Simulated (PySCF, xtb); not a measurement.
C3H2F3, SMILES [CH]=CC(F)(F)F (connectivity only; charge and spin as stated), charge +1, multiplicity 1.

Harmonic wavenumbers (cm⁻¹) from GFN2-xTB (xtb) at its own minimum, in rising order: 13, 220, 312, 332, 479, 491, 503, 650, 677, 768, 790, 875, 998, 1208, 1218, 1911, 2862, 3128.

### Question
What does B3LYP-D3(BJ)/def2-SVP (PySCF) give at its own minimum? (An estimate is asked for; the answer gives what the named calculation found.)

### Answer
81, 157, 335, 342, 508, 545, 557, 677, 746, 776, 876, 1057, 1077, 1328, 1331, 1810, 3060, 3298. Paired by order, the mean absolute difference is 81 cm⁻¹ and the zero-point energies are 24.9 and 26.5 kcal/mol.
